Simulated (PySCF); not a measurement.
Gas-phase reaction: 2 SiH₂ + SiF₃ ⇌ SiH₂F + 2 SiHF

Energies from PySCF (xtb for GFN2), thermal terms from the rigid-rotor harmonic-oscillator model, ideal gas at 1 bar. † marks an energy on the PBE0/def2-TZVP geometry and frequencies; other levels use their own. CCSD(T) freezes the core. Open shells (unrestricted): SiF₃ (multiplicity 2), SiH₂F (multiplicity 2); the rest are closed-shell singlets. GFN2 has no spin-polarisation term. B3LYP is the form with VWN-RPA correlation. SiH₂F, SiHF: computed as isolated molecules; such fragments, hydroxides, amides, oligomers or adducts are transient or little studied in the gas. CCSD(T) isn't extrapolated to the basis-set limit; its ΔH°(298 K) is -34.7 kJ in def2-SVP and -27.1 kJ in def2-TZVPP. The harmonic model lacks anharmonicity and excited electronic states, which grow with temperature; levels with a mode under 35 cm⁻¹ are left out.

ΔH° and ΔS° at 298 K: B3LYP/def2-TZVP† -42 kJ, 30 J/K; BLYP/def2-TZVP† -49 kJ, 30 J/K; CCSD(T)/def2-TZVPP† -27 kJ, 30 J/K; GFN2-xTB -132 kJ, 29 J/K.

**Question.** With the heat capacities included, give log10 K (1 bar) at 600, 1400, 1600, 2000, 2500 K from B3LYP/def2-TZVP†, BLYP/def2-TZVP†, CCSD(T)/def2-TZVPP†, GFN2-xTB.

**Answer.** 
| T (K) | B3LYP/def2-TZVP† | BLYP/def2-TZVP† | CCSD(T)/def2-TZVPP† | GFN2-xTB |
|---|---|---|---|---|
| 600 | 5.1 | 5.8 | 3.9 | 13.0 |
| 1400 | 2.9 | 3.2 | 2.4 | 6.3 |
| 1600 | 2.7 | 3.0 | 2.3 | 5.7 |
| 2000 | 2.4 | 2.6 | 2.1 | 4.8 |
| 2500 | 2.2 | 2.4 | 1.9 | 4.1 |
